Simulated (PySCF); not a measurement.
Gas-phase reaction: 2 GeS + 4 O₂ = Ge₂O₂ + 2 SO₃

Computed with PySCF and rigid-rotor harmonic-oscillator thermochemistry at 1 bar. † marks an energy on the PBE0/def2-TZVP geometry and frequencies; other levels use their own. Open shells (unrestricted): O₂ (multiplicity 3); the rest are closed-shell singlets. Ge: all electrons, no relativistic terms. Ge₂O₂: computed as isolated molecules; such fragments, hydroxides, amides, oligomers or adducts are transient or little studied in the gas.

PBE/def2-SVP gives ΔH°(298 K) = -821 kJ.

Task: What do PBE0/def2-SVP†, ωB97M-V/def2-TZVP†, LDA/def2-TZVP† give?

Result: PBE0/def2-SVP†: -756 kJ; ωB97M-V/def2-TZVP†: -1228 kJ; LDA/def2-TZVP†: -1420 kJ. For scale, ΔH°(298 K) is -821 kJ at this level, -1228 kJ at ωB97M-V/def2-TZVP†, and runs from -2253 to -489 kJ over the 20 levels computed († marks an energy on the PBE0/def2-TZVP geometry).
